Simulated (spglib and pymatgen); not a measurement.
**Nd3Sm: a form to analyse**

An unreduced description of a crystal follows.

```xyz
4
Lattice="5.1913 0.0000 5.1913 0.0000 -5.1913 5.1913 5.1913 0.0000 0.0000" Properties=species:S:1:pos:R:3 pbc="T T T"
Nd     5.8970    -5.0113     6.7321
Nd     8.4926    -5.0113     9.3277
Nd     5.8970    -2.4157     4.1365
Sm     8.4926    -2.4157     6.7321
```

### Question
What is the symmetry of this crystal? Give space group, standard cell and sites.

### Answer
Cubic, point group m-3m, Pearson symbol cP4, Cu3Au type structure; the primitive cell holds 4 atoms. Sites, in one of the equivalent choices of origin:

Space group Pm-3m (No. 221); a = b = c = 5.191 Å, α = β = γ = 90.00°

```
atom  site  symmetry       x       y       z
----  ----  --------  ------  ------  ------
Nd      3c    4/mm.m  0.0000  0.5000  0.5000
Sm      1a      m-3m  0.0000  0.0000  0.0000
```

Structure: Materials Project mp-974066, relaxed with DFT. (spglib and pymatgen; tolerance 0.01 Å.)
